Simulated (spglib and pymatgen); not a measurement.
```
CELL_PARAMETERS angstrom
     -1.53943     1.53943     5.11878
      1.53943    -1.53943     5.11878
      1.53943     1.53943    -5.11878
ATOMIC_POSITIONS crystal
  Li 0.64517 0.64517 0.00000
  Li 0.35483 0.35483 0.00000
  H  0.83666 0.83666 0.00000
  H  0.16334 0.16334 0.00000
  Pd 0.00000 0.00000 0.00000
```

### Question
Write the same structure as an XYZ file.

### Answer

```xyz
5
Lattice="-1.5394 1.5394 5.1188 1.5394 -1.5394 5.1188 1.5394 1.5394 -5.1188" Properties=species:S:1:pos:R:3 pbc="T T T"
Li     0.0000     0.0000     6.6050
Li     0.0000     0.0000     3.6326
H      0.0000     0.0000     8.5653
H      0.0000     0.0000     1.6722
Pd     0.0000     0.0000     0.0000
```

The structure is the DFT-relaxed one (GGA, GGA+U or r2SCAN) of Materials Project entry mp-644389. By spglib and pymatgen, symprec 0.01 Å.
